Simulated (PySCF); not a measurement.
Metal–ligand bonds in Cd(OCH3)1–Y. All species are isolated molecules in the gas phase. One relaxed conformer stands for each flexible species; it need not be the lowest. Multiplicities are imposed; where one is given, others were not computed. Strings in code marks are SMILES.

The numbers are results of PBE-D3(BJ)/def2-TZVP // r2SCAN-D4/def2-SVP (PySCF), not measurements. 

```json
[
 {"species": "Y = Cl", "coordination number": "2", "LUMO (eV)": "-2.77", "mean distance from the central atom to its bonded neighbours (Å)": "___"},
 {"species": "Y = F", "coordination number": "2", "LUMO (eV)": "-2.81", "mean distance from the central atom to its bonded neighbours (Å)": "1.942"},
 {"species": "Y = Br ([Cd(OCH3)(Br)])", "coordination number": "___", "LUMO (eV)": "-2.79", "mean distance from the central atom to its bonded neighbours (Å)": "2.187"},
 {"species": "Y = OH ([Cd(OCH3)(OH)])", "coordination number": "___", "LUMO (eV)": "-2.37", "mean distance from the central atom to its bonded neighbours (Å)": "1.963"},
 {"species": "Y = NH2 ([Cd(OCH3)(NH2)])", "coordination number": "2", "LUMO (eV)": "-1.89", "mean distance from the central atom to its bonded neighbours (Å)": "1.990"},
 {"species": "Y = N(CH3)2", "coordination number": "2", "LUMO (eV)": "___", "mean distance from the central atom to its bonded neighbours (Å)": "1.986"},
 {"species": "free radical CH3 (`[CH3]`)", "coordination number": "–", "LUMO (eV)": "–", "mean distance from the central atom to its bonded neighbours (Å)": "–"},
 {"species": "free radical OCH3", "coordination number": "–", "LUMO (eV)": "–", "mean distance from the central atom to its bonded neighbours (Å)": "–"}
]
```

### Question
Some entries are withheld; supply them.

### Answer

- Y = Cl, mean distance from the central atom to its bonded neighbours (Å): 2.123
- Y = Br ([Cd(OCH3)(Br)]), coordination number: 2
- Y = OH ([Cd(OCH3)(OH)]), coordination number: 2
- Y = N(CH3)2, LUMO (eV): -1.88
